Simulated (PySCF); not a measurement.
Gas-phase reaction: B3N3Cl3H3 + 3 H2BNH2 ⇌ 3 NH3 + borazine + 3 BCl

Method: PySCF energies plus ideal-gas RRHO corrections (1 bar). † marks an energy on the PBE0/def2-TZVP geometry and frequencies; other levels use their own. 6-31G* has spherical d functions here. All species are closed-shell singlets. B3LYP is the form with VWN-RPA correlation. H2BNH2: computed as isolated molecules; such fragments, hydroxides, amides, oligomers or adducts are transient or little studied in the gas.

PBE0/def2-SVP† gives ΔH°(298 K) = 1319 kJ.

Problem. What do PBE/def2-SVP, LDA/def2-TZVP†, B3LYP/6-31G* give?

Solution. PBE/def2-SVP: 1290 kJ; LDA/def2-TZVP†: 1359 kJ; B3LYP/6-31G*: 1256 kJ. For scale, ΔH°(298 K) is 1319 kJ at this level, 1193 kJ at ωB97M-V/def2-TZVP†, and runs from 1136 to 1359 kJ over the 18 levels computed.
